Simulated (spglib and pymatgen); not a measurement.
Simulated powder pattern, Cu Kα, λ = 1.54184 Å (kinematic, ideal powder, no thermal factors, no anomalous dispersion; the 14 strongest lines at most, above 1 %, up to 2θ = 90°):

| 2θ (°) | I/Imax (%) |
|---|---|
| 17.27 | 16 |
| 20.85 | 12 |
| 28.61 | 57 |
| 28.99 | 100 |
| 30.71 | 59 |
| 34.52 | 15 |
| 34.94 | 19 |
| 41.67 | 19 |
| 44.18 | 19 |
| 47.29 | 8.8 |
| 49.52 | 15 |
| 54.75 | 9.2 |
| 56.62 | 22 |
| 70.30 | 10 |

Question: To which candidate does the pattern belong?
A. MgVP2O7, C2 (No. 5), a = 6.5797 Å, b = 8.5211 Å, c = 4.5565 Å, α = γ = 90.00°, β = 101.98°
B. Ho2VPO8, I-4m2 (No. 119), a = b = 7.0830 Å, c = 6.1776 Å, α = β = γ = 90.00°
C. NaVPO5, P2₁/c (No. 14), a = 6.4973 Å, b = 8.4273 Å, c = 6.9857 Å, α = γ = 90.00°, β = 114.76°
D. LiVPO5, Pnma (No. 62), a = 7.5540 Å, b = 6.3679 Å, c = 7.2944 Å, α = β = γ = 90.00°

Answer: A, MgVP2O7, C2 (No. 5), a = 6.5797 Å, b = 8.5211 Å, c = 4.5565 Å, α = γ = 90.00°, β = 101.98°

Other candidates: NaVPO5, DFT-relaxed, Materials Project mp-19291; Ho2VPO8, DFT-relaxed, Materials Project mp-1223991; LiVPO5, DFT-relaxed, Materials Project mp-26963.

The structure is the DFT-relaxed one (GGA, GGA+U or r2SCAN) of Materials Project entry mp-2217702. Worked out with spglib and pymatgen to 0.01 Å.
